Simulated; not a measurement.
## Quick settings and what they miss: AlTlO2 (P1, 8 atoms in the cell)

Self-consistent single point.

```yaml
crystal:
  lattice:
    - [0.00000, 4.04272, 4.04272]
    - [4.04272, 0.00000, 4.04272]
    - [4.04272, 4.04272, 0.00000]
  atoms:
    - { symbol: Al, position: [0.24023, 0.24453, 0.24716] }
    - { symbol: Al, position: [0.97850, 0.00516, 0.00641] }
    - { symbol: Tl, position: [0.78079, 0.73207, 0.74295] }
    - { symbol: Tl, position: [0.50385, 0.50442, 0.47303] }
    - { symbol: O, position: [0.13661, 0.13608, 0.11087] }
    - { symbol: O, position: [0.61556, 0.12739, 0.14974] }
    - { symbol: O, position: [0.12181, 0.11861, 0.62197] }
    - { symbol: O, position: [0.12265, 0.63173, 0.14788] }
```

Method of the run: LDA (PW92), default PAW files made with PBE (plane waves).

Base settings: basis.ecutwfc = 420 eV; kpoints.mp_grid.grid = 5 5 5; hamiltonian.xc = lda; hamiltonian.pseudopotentials = {kind: paw} (the program's default PAW files); scf.occupations.method = gaussian; scf.occupations.width = 0.02 eV.

Tight run (finer mesh or higher cutoff; not a proven limit): basis.ecutwfc: 420 eV → 590 eV; kpoints.mp_grid.grid: 5 5 5 → 7 7 7; scf.convergence.dr2_threshold: default (1e-07 eV) → 1e-09 eV. It gave top of the valence band (on the code's own zero) 5.31 eV; gap on the k-point mesh 2.03 eV; pressure -5.74 GPa; largest force (vector length) 3.681 eV/Å.

Quick runs, as changes from the base:
- A: the base itself
- B: basis.ecutwfc: 420 eV → 250 eV; kpoints.mp_grid.grid: 5 5 5 → 6 6 6; kpoints.mp_grid.shift: default → 0.5 0.5 0.5
- C: basis.ecutwfc: 420 eV → 210 eV; kpoints.mp_grid.grid: 5 5 5 → 2 2 2; scf.occupations.method: gaussian → fermi_dirac; scf.occupations.width: 0.02 eV → 0.136 eV; scf.convergence.dr2_threshold: default (1e-07 eV) → 0.0001 eV
- D: basis.ecutwfc: 420 eV → 295 eV; kpoints.mp_grid.grid: 5 5 5 → 4 4 4; scf.convergence.dr2_threshold: default (1e-07 eV) → 0.0001 eV
- E: kpoints.mp_grid.grid: 5 5 5 → 4 4 4; scf.occupations.method: gaussian → fermi_dirac; scf.occupations.width: 0.02 eV → 0.2 eV; kpoints.mp_grid.shift: default → 0.5 0.5 0.5; scf.convergence.dr2_threshold: default (1e-07 eV) → 0.0001 eV
- F: basis.ecutwfc: 420 eV → 250 eV; kpoints.mp_grid.grid: 5 5 5 → 1 1 1; scf.occupations.method: gaussian → fermi_dirac; scf.occupations.width: 0.02 eV → 0.2 eV

Energies are extrapolated to zero smearing width, which holds to low order in the width alone.

Dashes: gap of F, left out as unsure on this mesh or at this smearing.

Gaps are read on each run's own mesh, which may miss the band edges.

The count of work is k-points × plane waves × bands × iterations; it is no time. 

Pressures in the table are the program's without its Pulay estimate, at a fixed set of plane waves; the tight run's value above holds the estimate.

The starting cell comes from a database of computed structures (which also holds hypothetical and non-ambient phases and stackings), without a prior relaxation at this level. Its atoms were displaced at random from the sites of space group no. 227. Spin-orbit coupling is off. In the base run, with a pressure of about -6 GPa the cell is away from its equilibrium volume at this level. In the base run, forces exceed 1 eV/Å.

```
run  energy less tight (meV/atom)  pressure less tight (GPa)  largest miss in a force vector (eV/Å)  gap on the mesh less tight (eV)  count of work / tight
---  ----------------------------  -------------------------  -------------------------------------  -------------------------------  ---------------------
A                             4.5                      -0.51                                  0.001                            0.016                   0.17
B                          1201.2                     -53.83                                  0.167                           -0.029                   0.16
C                          3456.9                    -123.09                                  0.861                            0.123                 0.0079
D                           319.3                     -18.08                                  0.137                            0.103                  0.054
E                             5.0                      -0.50                                  0.002                            0.027                  0.091
F                          1334.9                     -39.92                                  1.133                                –                 0.0016
```

Among the runs at the tight run's level, the energy misses run from 4.5 to 3456.9 meV/atom.

Left out of this page: 2 runs of the series outside the window shown, repeating another row's setting, or not comparable.

Keys are those of the program.
